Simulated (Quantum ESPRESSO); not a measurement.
Band energies of ScAgSe$_{2}$ at +2 % isotropic strain

```
ScAgSe2
1.0
    3.93351     0.00000     0.00000
   -1.96676     3.40652     0.00000
    0.00000     0.00000     6.58448
Sc Se Ag
1 2 1
Cartesian
  0.00000   0.00000   0.00000
  0.00000   2.27101   1.54012
  1.96676   1.13551   5.04436
  0.00000   0.00000   3.29224
```

norm-conserving PBEsol (Quantum ESPRESSO, 86 Ry, scalar-relativistic); path ΓMKΓALHA,LM,KH; energies in eV from the valence-band maximum.

```csv
k (1/Å),point,band 27,band 28,band 29,band 30,band 31,band 32,band 33,band 34
0.00,Γ,-1.62,-1.62,-0.94,-0.76,-0.76,1.54,1.54,1.78
0.46,,-3.07,-2.50,-1.75,-1.13,-0.42,1.19,2.02,2.13
0.92,M,-3.00,-2.84,-2.09,-1.65,-1.29,0.95,2.32,2.42
1.06,,-2.87,-2.86,-2.21,-1.64,-1.37,1.11,2.29,2.38
1.45,K,-2.81,-2.50,-2.50,-1.79,-1.79,1.44,2.34,2.34
1.67,,-2.96,-2.73,-2.26,-2.02,-1.26,1.56,2.23,2.25
2.20,,-2.64,-2.08,-1.57,-1.16,-0.23,1.61,1.62,2.01
2.52,Γ,-1.62,-1.62,-0.94,-0.76,-0.76,1.54,1.54,1.78
2.76,,-2.00,-2.00,-1.94,-0.33,-0.33,1.47,1.47,1.70
3.00,A,-2.89,-2.27,-2.27,0.00,0.00,1.39,1.39,1.46
3.30,,-3.04,-2.19,-1.63,-1.33,-0.50,1.21,1.90,1.98
3.82,,-2.94,-2.56,-2.45,-0.84,-0.62,0.65,2.17,2.30
3.92,L,-2.82,-2.69,-2.48,-0.84,-0.54,0.61,2.30,2.39
4.34,,-2.91,-2.89,-2.82,-1.19,-0.98,1.55,2.05,2.15
4.45,H,-2.91,-2.91,-2.86,-1.09,-1.09,1.68,2.05,2.05
4.81,,-3.12,-2.58,-2.25,-1.34,-1.13,1.52,1.58,2.37
5.25,,-3.17,-2.20,-1.64,-1.11,-0.51,1.46,1.58,2.07
5.52,A,-2.89,-2.27,-2.27,0.00,0.00,1.39,1.39,1.46
5.52,L,-2.82,-2.69,-2.48,-0.84,-0.54,0.61,2.30,2.39
5.61,,-2.88,-2.68,-2.45,-0.87,-0.65,0.66,2.30,2.40
5.99,M,-3.00,-2.84,-2.09,-1.65,-1.29,0.95,2.32,2.42
5.99,K,-2.81,-2.50,-2.50,-1.79,-1.79,1.44,2.34,2.34
6.47,H,-2.91,-2.91,-2.86,-1.09,-1.09,1.68,2.05,2.05
```

The PBEsol gap is indirect, 0.61 eV, from A to L; the smallest direct gap is 1.15 eV.

Spin-orbit splittings are left out.

Geometry strained from the cell relaxed with PBEsol, atoms relaxed again.

The structure is a Materials Project entry; no match was found in the copy of COD used, and its stability was not checked.
